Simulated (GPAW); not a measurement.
## Screening of a field by C/Ni(100)

How does C/Ni(100) screen a perpendicular field?

Main program and level: GPAW 26.7.0; GPAW, PAW setups; slab in vacuum, relaxation, in the first sound run; inputs show where later runs differ.

Report form: the programs' logs are mostly left out.

## Step 1: Starting point

The cell holds 5 atoms: 4 Ni and 1 C. Its edges and angles: a = 2.489 Å, b = 2.489 Å, c = 24.230 Å, α = 90.0°, β = 90.0°, γ = 90.0°. Vacuum lies along c.

## Step 2: Relaxation

Forces are removed first; all later runs use this geometry. The lowest 2 atoms are held at bulk positions and keep their forces.

run.py

```python
import json
import numpy as np
from ase import Atoms
from ase.constraints import FixAtoms
from ase.optimize import BFGS
from gpaw import GPAW, PW

slab = Atoms(
    ['Ni', 'Ni', 'Ni', 'Ni', 'C'],
    positions=[
        [1.24451, 1.24451, 9.00000],
        [0.00000, 0.00000, 10.76000],
        [1.24451, 1.24451, 12.52000],
        [0.00000, 0.00000, 14.28000],
        [1.24451, 1.24451, 15.22995]],
    cell=[[2.48902, 0.0, 0.0], [0.0, 2.48902, 0.0], [0.0, 0.0, 24.22995]],
    pbc=[True, True, False],
    magmoms=[0.7, 0.7, 0.7, 0.7, 0.0])

slab.calc = GPAW(mode=PW(500), xc='PBE', kpts={'size': (13, 13, 1), 'gamma': True},
                 occupations={'name': 'fermi-dirac', 'width': 0.1}, nbands='160%',
                 convergence={'density': 1e-05}, maxiter=200,
                 poissonsolver={'dipolelayer': 'xy'},
                 symmetry={'tolerance': 1e-3, 'extra_ids': [1, 1, 0, 0, 0]}, txt='slab.txt')
result = {}
slab.set_constraint(FixAtoms([0, 1]))
path = []
opt = BFGS(slab, maxstep=0.2)
opt.attach(lambda: path.append((slab.get_potential_energy(), slab.positions.tolist(), slab.get_forces().tolist())))
result['relaxed'] = bool(opt.run(fmax=0.03, steps=40))
result['path'] = path
energy = slab.get_potential_energy()
fermi = slab.calc.get_fermi_level()
v = slab.calc.get_electrostatic_potential().mean((0, 1)) - fermi
n = slab.calc.get_pseudo_density().mean((0, 1))
L = slab.cell[2, 2]
z = np.arange(len(v)) * L / len(v)
low, high = slab.positions[:, 2].min(), slab.positions[:, 2].max()
below, above = np.interp([low - 6.8, high + 6.8], z, v)
slopes = [np.interp(x, z, np.gradient(v, z)) for x in (low - 6.8, high + 6.8)]
eps = np.array([[slab.calc.get_eigenvalues(k, s) for k in range(len(slab.calc.get_ibz_k_points()))]
                for s in range(slab.calc.get_number_of_spins())]) - fermi
top, bottom = eps[eps < 0].max(), eps[eps > 0].min()
dipole = slab.get_dipole_moment()[2]
print(f'energy {energy:.4f} eV, Fermi level {fermi:.4f} eV, dipole {dipole:.5f} e A')
print(f'potential 6.8 A off the faces, from the Fermi level: lower {below:.4f} eV, upper {above:.4f} eV')
print(f'slope of the potential there: lower {slopes[0]:.5f}, upper {slopes[1]:.5f} eV/A')
print(f'nearest levels on the mesh: {top:.4f} and {bottom:.4f} eV')
print('magnetic moment', round(slab.get_magnetic_moment(), 3))
result.update(energy=energy, fermi=fermi, dipole=dipole, below=below, above=above, slopes=slopes, edges=[top, bottom],
              z=z.tolist(), v=v.tolist(), n=n.tolist(), positions=slab.positions.tolist(),
              forces=slab.get_forces(apply_constraint=False).tolist(), moments=slab.get_magnetic_moments().tolist())
json.dump(result, open('result.json', 'w'))
```

Started as:

```sh
$ OMP_NUM_THREADS=1 OPENBLAS_NUM_THREADS=1 python run.py
```

Run time: 1.6 h. Hardware: 1 thread of Intel Xeon 6975P-C (Granite Rapids), shared host; peak memory 0.41 GiB.

The steps of the relaxation:

| step | energy less that of the first step (eV) | largest force (eV/Å) |
| --- | --- | --- |
| 1 | 0.0000 | 1.7986 |
| 2 | -0.0637 | 1.4646 |
| 3 | -0.2271 | 0.4355 |
| 4 | -0.2373 | 0.4931 |
| 5 | -0.2430 | 0.4732 |
| 6 | -0.1652 | 0.8494 |
| 7 | -0.2577 | 0.3981 |
| 8 | -0.2528 | 0.2809 |
| 9 | -0.2660 | 0.1217 |
| 10 | -0.2675 | 0.1192 |
| 11 | -0.2685 | 0.0700 |
| 12 | -0.2687 | 0.0736 |
| 13 | -0.2700 | 0.1397 |
| 14 | -0.2715 | 0.1456 |
| 15 | -0.2746 | 0.0809 |
| 16 | -0.2751 | 0.0275 |

The atoms that moved most (Å):

| atom | dx | dy | dz | length |
| --- | --- | --- | --- | --- |
| C5 | 0.000 | 0.000 | -0.298 | 0.298 |
| Ni4 | 0.000 | 0.000 | 0.137 | 0.137 |
| Ni3 | 0.000 | 0.000 | 0.015 | 0.015 |

The relaxed structure:

```
Ni C
1.0
     2.48902    0.00000    0.00000
     0.00000    2.48902    0.00000
     0.00000    0.00000   24.22995
Ni C
4 1
Direct
  0.50000 0.50000 0.37144
  0.00000 0.00000 0.44408
  0.50000 0.50000 0.51735
  0.00000 0.00000 0.59501
  0.50000 0.50000 0.61627
```

Numbers from this step:

```
dipole along the normal                    : -0.007841 e·Å
levels nearest the Fermi level on the mesh : -0.01291, 0.009712 eV from the Fermi level
upper work function                        : 5.219 eV
lower work function                        : 4.986 eV
site moments                               : 0.7929, 0.6718, 0.5209, 0.03897, 0.001075 μB
sum of the site moments                    : 2.026 μB
```

The electrostatic potential energy of an electron (without an applied field's), less the Fermi level, planar mean oscillates, so the rows of the table below give means over windows of 1 Å about each position, cut where the curve ends. Its maxima inside the range that stand out by 2 % of the span (Å: eV): 9.9: -2.10, 11.6: -2.00, 13.5: -1.79. Its minima: 9.0: -15.7, 10.8: -15.9, 12.5: -15.7, 14.7: -24.6.

Table of electrostatic potential energy of an electron (without an applied field's), less the Fermi level, planar mean by z; means over each step:

z (Å), electrostatic potential energy of an electron (without an applied field's), less the Fermi level, planar mean (eV) and a bar from the least value:
```
        0        5.0 ##############################
        1        5.0 ##############################
        2        5.0 ##############################
        3        5.0 ##############################
        4        5.0 ##############################
        5        5.0 ##############################
        6        5.0 ##############################
        7        4.7 #############################
        8        0.9 ########################
        9      -11.9 #######
       10       -5.1 ################
       11      -10.9 ########
       12       -7.2 #############
       13       -8.2 ############
       14      -11.2 ########
       15      -16.9 
       16        3.2 ###########################
       17        5.1 ##############################
       18        5.2 ##############################
       19        5.2 ##############################
       20        5.2 ##############################
       21        5.2 ##############################
       22        5.2 ##############################
       23        5.2 ##############################
       24        5.2 ##############################
```

The pseudo valence density, planar mean oscillates, so the rows of the table below give means over windows of 1.74 Å about each position, cut where the curve ends. Its maxima inside the range that stand out by 2 % of the span (Å: e/Å³): 8.9: 3.19, 10.9: 3.15, 12.6: 3.26, 14.3: 3.44. Its minima: 9.9: 0.370, 11.6: 0.361, 13.4: 0.326.

Pseudo valence density, planar mean against z; means over each step:

| z (Å) | pseudo valence density, planar mean (e/Å³) |
| --- | --- |
| 4.35 | 2.0e-5 |
| 6.09 | 0.00180 |
| 7.83 | 0.280 |
| 9.57 | 1.46 |
| 11.31 | 1.45 |
| 13.05 | 1.40 |
| 14.79 | 1.67 |
| 16.53 | 0.0444 |
| 18.27 | 1.6e-4 |

Site moment by atom:

| atom | site moment (μB) |
| --- | --- |
| Ni1 | 0.793 |
| Ni2 | 0.672 |
| Ni3 | 0.521 |
| Ni4 | 0.039 |
| C5 | 0.001 |

The relaxation lowered the energy of the cell by 0.275 eV (energies extrapolated to zero smearing; the optimiser's log prints free energies). The largest force left on a free atom is 0.028 eV/Å.

## Step 3: The slab's potential

With the geometry fixed, the planar mean of the potential gives the vacuum level on each side.

This step: GPAW, PAW setups; slab in vacuum (GPAW 26.7.0).

run.py: that of step 2 with these lines changed.

```diff
@@ -3,4 +3,2 @@
 from ase import Atoms
-from ase.constraints import FixAtoms
-from ase.optimize import BFGS
 from gpaw import GPAW, PW
@@ -12,5 +10,5 @@
         [0.00000, 0.00000, 10.76000],
-        [1.24451, 1.24451, 12.52000],
-        [0.00000, 0.00000, 14.28000],
-        [1.24451, 1.24451, 15.22995]],
+        [1.24451, 1.24451, 12.53546],
+        [-0.00000, 0.00000, 14.41717],
+        [1.24451, 1.24451, 14.93230]],
     cell=[[2.48902, 0.0, 0.0], [0.0, 2.48902, 0.0], [0.0, 0.0, 24.22995]],
@@ -23,10 +21,4 @@
                  poissonsolver={'dipolelayer': 'xy'},
-                 symmetry={'tolerance': 1e-3, 'extra_ids': [1, 1, 0, 0, 0]}, txt='slab.txt')
+                 symmetry={'tolerance': 1e-3}, txt='slab.txt')
 result = {}
-slab.set_constraint(FixAtoms([0, 1]))
-path = []
-opt = BFGS(slab, maxstep=0.2)
-opt.attach(lambda: path.append((slab.get_potential_energy(), slab.positions.tolist(), slab.get_forces().tolist())))
-result['relaxed'] = bool(opt.run(fmax=0.03, steps=40))
-result['path'] = path
 energy = slab.get_potential_energy()
```

It took 5.3 min on 1 thread; peak memory 0.41 GiB.

Numbers from this step:

```yaml
dipole_along_the_normal: -0.007844 e·Å
levels_nearest_the_fermi_level_on_the_mesh: -0.01289, 0.009758 eV from the Fermi level
site_moments: 0.7928, 0.6718, 0.5209, 0.03907, 0.001153 μB
```

The electrostatic potential energy of an electron (without an applied field's), less the Fermi level, planar mean by z:

| z (Å) | electrostatic potential energy of an electron (without an applied field's), less the Fermi level, planar mean (eV) |
| --- | --- |
| 0.0 | 5.10 |
| 0.5 | 4.99 |
| 1.0 | 4.99 |
| 1.5 | 4.99 |
| 2.0 | 4.99 |
| 2.5 | 4.99 |
| 3.0 | 4.99 |
| 3.5 | 4.99 |
| 4.0 | 4.99 |
| 4.5 | 4.99 |
| 5.0 | 4.99 |
| 5.5 | 4.98 |
| 6.0 | 4.97 |
| 6.5 | 4.92 |
| 7.0 | 4.75 |
| 7.5 | 4.12 |
| 8.0 | 1.84 |
| 8.5 | -6.01 |
| 9.0 | -15.7 |
| 9.5 | -6.43 |
| 10.0 | -2.62 |
| 10.5 | -12.4 |
| 11.0 | -12.8 |
| 11.5 | -2.74 |
| 12.0 | -5.73 |
| 12.5 | -15.7 |
| 13.0 | -7.48 |
| 13.5 | -1.89 |
| 14.0 | -10.3 |
| 14.5 | -22.9 |
| 15.0 | -20.6 |
| 15.5 | -1.64 |
| 16.0 | 3.86 |
| 16.5 | 4.95 |
| 17.0 | 5.17 |
| 17.5 | 5.21 |
| 18.0 | 5.22 |
| 18.5 | 5.22 |
| 19.0 | 5.22 |
| 19.5 | 5.22 |
| 20.0 | 5.22 |
| 20.5 | 5.22 |
| 21.0 | 5.22 |
| 21.5 | 5.22 |
| 22.0 | 5.22 |
| 22.5 | 5.22 |
| 23.0 | 5.22 |
| 23.5 | 5.22 |
| 24.0 | 5.18 |

Pseudo valence density, planar mean against z:

| z (Å) | pseudo valence density, planar mean (e/Å³) |
| --- | --- |
| 5.5 | 1.9e-4 |
| 6.0 | 6.7e-4 |
| 6.5 | 0.00249 |
| 7.0 | 0.00886 |
| 7.5 | 0.0322 |
| 8.0 | 0.123 |
| 8.5 | 0.810 |
| 9.0 | 3.14 |
| 9.5 | 0.847 |
| 10.0 | 0.422 |
| 10.5 | 2.14 |
| 11.0 | 2.27 |
| 11.5 | 0.426 |
| 12.0 | 0.747 |
| 12.5 | 3.13 |
| 13.0 | 0.976 |
| 13.5 | 0.332 |
| 14.0 | 1.32 |
| 14.5 | 3.39 |
| 15.0 | 1.10 |
| 15.5 | 0.358 |
| 16.0 | 0.0838 |
| 16.5 | 0.0159 |
| 17.0 | 0.00316 |
| 17.5 | 6.2e-4 |
| 18.0 | 1.2e-4 |

Force by atom:

| atom | x (eV/Å) | y (eV/Å) | z (eV/Å) | size |
| --- | --- | --- | --- | --- |
| Ni1 | 0.000 | 0.000 | 0.258 | 0.258 |
| Ni2 | 0.000 | 0.000 | -0.251 | 0.251 |
| Ni3 | 0.000 | 0.000 | -0.023 | 0.023 |
| Ni4 | 0.000 | 0.000 | 0.027 | 0.027 |
| C5 | 0.000 | 0.000 | -0.010 | 0.010 |

The potential is flat to 1.9e-4 eV/Å where it is read, so the vacuum is wide enough.

## Step 4: In a field

A uniform field along the normal polarises the slab; the atoms stay fixed, so this is the electronic response alone.

run.py: that of step 3 with these lines changed.

```diff
@@ -4,2 +4,3 @@
 from gpaw import GPAW, PW
+from gpaw.external import ConstantElectricField
 
@@ -21,2 +22,3 @@
                  poissonsolver={'dipolelayer': 'xy'},
+                 external=ConstantElectricField(-0.2, [0, 0, 1]),
                  symmetry={'tolerance': 1e-3}, txt='slab.txt')
```

Run time: 36 min. Hardware: 1 thread; peak memory 0.91 GiB.

Numbers from this step:

```
dipole along the normal                                         : -0.06650 e·Å
levels nearest the Fermi level on the mesh                      : -0.006621, 0.01302 eV from the Fermi level
site moments                                                    : 0.7946, 0.6726, 0.5226, 0.03982, 0.001892 μB
sum of the site moments                                         : 2.032 μB
potential below the slab, the applied field's own ramp left out : 4.049 eV from the Fermi level
potential above the slab, the applied field's own ramp left out : 5.991 eV from the Fermi level
```

Electrostatic potential energy of an electron (without an applied field's), less the Fermi level, planar mean against z:

| z (Å) | electrostatic potential energy of an electron (without an applied field's), less the Fermi level, planar mean (eV) |
| --- | --- |
| 0.0 | 5.02 |
| 0.5 | 4.05 |
| 1.0 | 4.05 |
| 1.5 | 4.05 |
| 2.0 | 4.05 |
| 2.5 | 4.05 |
| 3.0 | 4.05 |
| 3.5 | 4.05 |
| 4.0 | 4.05 |
| 4.5 | 4.05 |
| 5.0 | 4.05 |
| 5.5 | 4.05 |
| 6.0 | 4.03 |
| 6.5 | 3.99 |
| 7.0 | 3.83 |
| 7.5 | 3.23 |
| 8.0 | 1.02 |
| 8.5 | -6.74 |
| 9.0 | -16.3 |
| 9.5 | -6.95 |
| 10.0 | -3.05 |
| 10.5 | -12.7 |
| 11.0 | -13.1 |
| 11.5 | -2.86 |
| 12.0 | -5.75 |
| 12.5 | -15.6 |
| 13.0 | -7.30 |
| 13.5 | -1.61 |
| 14.0 | -9.93 |
| 14.5 | -22.4 |
| 15.0 | -20.0 |
| 15.5 | -0.968 |
| 16.0 | 4.59 |
| 16.5 | 5.71 |
| 17.0 | 5.93 |
| 17.5 | 5.98 |
| 18.0 | 5.99 |
| 18.5 | 5.99 |
| 19.0 | 5.99 |
| 19.5 | 5.99 |
| 20.0 | 5.99 |
| 20.5 | 5.99 |
| 21.0 | 5.99 |
| 21.5 | 5.99 |
| 22.0 | 5.99 |
| 22.5 | 5.99 |
| 23.0 | 5.99 |
| 23.5 | 5.99 |
| 24.0 | 5.64 |

Force by atom:

| atom | x (eV/Å) | y (eV/Å) | z (eV/Å) | size |
| --- | --- | --- | --- | --- |
| Ni1 | 0.000 | 0.000 | 0.259 | 0.259 |
| Ni2 | 0.000 | 0.000 | -0.249 | 0.249 |
| Ni3 | 0.000 | 0.000 | -0.022 | 0.022 |
| Ni4 | 0.000 | 0.000 | 0.016 | 0.016 |
| C5 | 0.000 | 0.000 | 0.014 | 0.014 |

The dipole is now -0.0665 e Å, against -0.0078 in the run without a field.

## Step 5: Field on

run.py: that of step 4 with these lines changed.

```diff
@@ -22,3 +22,3 @@
                  poissonsolver={'dipolelayer': 'xy'},
-                 external=ConstantElectricField(-0.2, [0, 0, 1]),
+                 external=ConstantElectricField(-0.1, [0, 0, 1]),
                  symmetry={'tolerance': 1e-3}, txt='slab.txt')
```

It took 26 min on 1 thread; peak memory 0.91 GiB.

This step gave:

* dipole along the normal: -0.03724 e·Å
* levels nearest the Fermi level on the mesh: -0.01006, 0.01147 eV from the Fermi level
* site moments: 0.7935, 0.6720, 0.5217, 0.03945, 0.001561 μB
* sum of the site moments: 2.028 μB
* potential below the slab, the applied field's own ramp left out: 4.516 eV from the Fermi level
* potential above the slab, the applied field's own ramp left out: 5.603 eV from the Fermi level

The electrostatic potential energy of an electron (without an applied field's), less the Fermi level, planar mean oscillates, so the rows of the table below give means over windows of 1 Å about each position, cut where the curve ends. Its maxima inside the range that stand out by 2 % of the span (Å: eV): 9.9: -2.32, 11.6: -2.05, 13.5: -1.66. Its minima: 9.0: -16.0, 10.8: -16.1, 12.5: -15.7, 14.7: -24.4.

The electrostatic potential energy of an electron (without an applied field's), less the Fermi level, planar mean by z; means over each step:

| z (Å) | electrostatic potential energy of an electron (without an applied field's), less the Fermi level, planar mean (eV) |
| --- | --- |
| 0 | 4.72 |
| 1 | 4.52 |
| 2 | 4.52 |
| 3 | 4.52 |
| 4 | 4.52 |
| 5 | 4.52 |
| 6 | 4.50 |
| 7 | 4.22 |
| 8 | 0.502 |
| 9 | -12.2 |
| 10 | -5.28 |
| 11 | -11.0 |
| 12 | -7.18 |
| 13 | -8.08 |
| 14 | -11.0 |
| 15 | -16.6 |
| 16 | 3.52 |
| 17 | 5.52 |
| 18 | 5.60 |
| 19 | 5.60 |
| 20 | 5.60 |
| 21 | 5.60 |
| 22 | 5.60 |
| 23 | 5.60 |
| 24 | 5.51 |

Force by atom:

| atom | x (eV/Å) | y (eV/Å) | z (eV/Å) | size |
| --- | --- | --- | --- | --- |
| Ni1 | 0.000 | 0.000 | 0.255 | 0.255 |
| Ni2 | 0.000 | 0.000 | -0.253 | 0.253 |
| Ni3 | 0.000 | 0.000 | -0.024 | 0.024 |
| Ni4 | 0.000 | 0.000 | 0.019 | 0.019 |
| C5 | 0.000 | 0.000 | -0.017 | 0.017 |

The dipole is now -0.0372 e Å, against -0.0078 in the run without a field.

## Step 6: In a field

run.py: that of step 5 with these lines changed.

```diff
@@ -22,3 +22,3 @@
                  poissonsolver={'dipolelayer': 'xy'},
-                 external=ConstantElectricField(-0.1, [0, 0, 1]),
+                 external=ConstantElectricField(-0.05, [0, 0, 1]),
                  symmetry={'tolerance': 1e-3}, txt='slab.txt')
```

The job ended after 48 min (1 thread; peak memory 0.91 GiB).

Electrostatic potential energy of an electron (without an applied field's), less the Fermi level, planar mean against z:

| z (Å) | electrostatic potential energy of an electron (without an applied field's), less the Fermi level, planar mean (eV) |
| --- | --- |
| 0.0 | 5.08 |
| 0.5 | 4.75 |
| 1.0 | 4.75 |
| 1.5 | 4.75 |
| 2.0 | 4.75 |
| 2.5 | 4.75 |
| 3.0 | 4.75 |
| 3.5 | 4.75 |
| 4.0 | 4.75 |
| 4.5 | 4.75 |
| 5.0 | 4.75 |
| 5.5 | 4.75 |
| 6.0 | 4.74 |
| 6.5 | 4.69 |
| 7.0 | 4.52 |
| 7.5 | 3.89 |
| 8.0 | 1.64 |
| 8.5 | -6.19 |
| 9.0 | -15.8 |
| 9.5 | -6.56 |
| 10.0 | -2.73 |
| 10.5 | -12.5 |
| 11.0 | -12.9 |
| 11.5 | -2.77 |
| 12.0 | -5.73 |
| 12.5 | -15.7 |
| 13.0 | -7.44 |
| 13.5 | -1.82 |
| 14.0 | -10.2 |
| 14.5 | -22.8 |
| 15.0 | -20.5 |
| 15.5 | -1.47 |
| 16.0 | 4.04 |
| 16.5 | 5.14 |
| 17.0 | 5.36 |
| 17.5 | 5.40 |
| 18.0 | 5.41 |
| 18.5 | 5.41 |
| 19.0 | 5.41 |
| 19.5 | 5.41 |
| 20.0 | 5.41 |
| 20.5 | 5.41 |
| 21.0 | 5.41 |
| 21.5 | 5.41 |
| 22.0 | 5.41 |
| 22.5 | 5.41 |
| 23.0 | 5.41 |
| 23.5 | 5.41 |
| 24.0 | 5.29 |

(Part 1 of 2 ends here.)

[Logs are printed without paths, hosts, clocks, repeated set-up lines and the standing remarks that a program may print on its own settings, such as how far it seeks lower states.]

[Hosts, paths, dates, database ids (printed as entryN), source tags and the programs' standing remarks are cut or masked in the printed files.]
